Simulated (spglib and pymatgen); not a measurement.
Space group P2₁/c (No. 14); a = 11.426 Å, b = 7.410 Å, c = 11.935 Å, α = γ = 90.00°, β = 108.96°

| atom | site | symmetry | x | y | z |
|---|---|---|---|---|---|
| Na | 4e | 1 | 0.4031 | 0.3886 | 0.1203 |
| Sb | 4e | 1 | 0.1320 | 0.6607 | 0.3209 |
| P | 4e | 1 | 0.2441 | 0.9000 | 0.1653 |
| P | 4e | 1 | 0.2462 | 0.1216 | 0.2959 |
| S | 4e | 1 | 0.8228 | 0.4906 | 0.0848 |
| S | 4e | 1 | 0.6579 | 0.1964 | 0.2244 |
| S | 4e | 1 | 0.1243 | 0.3065 | 0.1959 |
| S | 4e | 1 | 0.4201 | 0.2100 | 0.3661 |
| S | 4e | 1 | 0.3125 | 0.9942 | 0.0433 |
| S | 4e | 1 | 0.0642 | 0.8087 | 0.1100 |

### Question
Generate every atomic position in the conventional cell.

### Answer
40 atoms, in fractional coordinates:

```csv
atom,x,y,z
Na,0.4031,0.1114,0.6203
Na,0.4031,0.3886,0.1203
Na,0.5969,0.6114,0.8797
Na,0.5969,0.8886,0.3797
Sb,0.1320,0.6607,0.3209
Sb,0.1320,0.8393,0.8209
Sb,0.8680,0.1607,0.1791
Sb,0.8680,0.3393,0.6791
P,0.2441,0.6000,0.6653
P,0.2441,0.9000,0.1653
P,0.7559,0.1000,0.8347
P,0.7559,0.4000,0.3347
P,0.2462,0.1216,0.2959
P,0.2462,0.3784,0.7959
P,0.7538,0.6216,0.2041
P,0.7538,0.8784,0.7041
S,0.1772,0.5094,0.9152
S,0.1772,0.9906,0.4152
S,0.8228,0.0094,0.5848
S,0.8228,0.4906,0.0848
S,0.3421,0.6964,0.2756
S,0.3421,0.8036,0.7756
S,0.6579,0.1964,0.2244
S,0.6579,0.3036,0.7244
S,0.1243,0.1935,0.6959
S,0.1243,0.3065,0.1959
S,0.8757,0.6935,0.8041
S,0.8757,0.8065,0.3041
S,0.4201,0.2100,0.3661
S,0.4201,0.2900,0.8661
S,0.5799,0.7100,0.1339
S,0.5799,0.7900,0.6339
S,0.3125,0.5058,0.5433
S,0.3125,0.9942,0.0433
S,0.6875,0.0058,0.9567
S,0.6875,0.4942,0.4567
S,0.0642,0.6913,0.6100
S,0.0642,0.8087,0.1100
S,0.9358,0.1913,0.8900
S,0.9358,0.3087,0.3900
```

Coordinates from mp-554384 of the Materials Project (computed, not measured). Analysis: spglib and pymatgen, 0.01 Å.
